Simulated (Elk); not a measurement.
Several settings converged on GaAs (R3m, 2 atoms in the cell)

```
CELL_PARAMETERS angstrom
      0.00000     2.83913     2.83913
      2.83913     0.00000     2.83913
      2.83913     2.83913     0.00000
ATOMIC_POSITIONS crystal
  Ga 0.00508 0.00508 0.00508
  As 0.25000 0.25000 0.25000
```

Base method: PBEsol, all-electron FP-LAPW, Elk's shipped species files, APW+lo basis with extra local orbitals run with Elk.

Base settings: xctype = 22; rgkmax = 7.5; stype = 3; swidth = 0.000734986 Ha; ngridk = 3 3 3; gmaxvr = 16 1/bohr; nxlo = 2; lorbcnd = true; lmaxi = 3.

**The density cutoff**

The mesh stays at the base's, so the ladder's end is converged at best in this setting alone.

```csv
gmaxvr,free energy less the last step's (meV/atom)
6.6 1/bohr,-3.06
7.4 1/bohr,-1.18
8.1 1/bohr,-0.15
9.4 1/bohr,-0.14
10.5 1/bohr,-0.11
11.5 1/bohr,-0.12
13.2 1/bohr,-0.07
16 1/bohr,0.00
```

Coarsest gmaxvr that holds the free energy within 2 meV/atom of the last step, with all finer ones: 7.4 1/bohr; the step before is off by 3.1 meV/atom.

**The setting lmaxapw**

The mesh stays at the base's, so the ladder's end is converged at best in this setting alone.

```tsv
lmaxapw	free energy less the last step's (meV/atom)
6	-17.28
7	-5.40
9	-0.19
10	-0.02
12	0.00
14	0.00
```

Coarsest lmaxapw that holds the free energy within 0.5 meV/atom of the last step, with all finer ones: 9; the step before is off by 5.4 meV/atom.

**The setting lmaxo**

The mesh stays at the base's, so the ladder's end is converged at best in this setting alone.

| lmaxo | free energy less the last step's (meV/atom) |
|---|---|
| 3 | 21.93 |
| 4 | 2.37 |
| 5 | -1.04 |
| 7 | -0.45 |
| 8 | 0.00 |

Coarsest lmaxo that holds the free energy within 5 meV/atom of the last step, with all finer ones: 4; the step before is off by 22 meV/atom.

On the base run: the starting cell has typed, rounded lattice constants, without a prior relaxation at this level. Its lattice was rescaled by up to half a per cent. One atom was moved a little off its site on purpose. Values depend on the basis (sphere radii, cutoffs, local orbitals), which need not be converged.
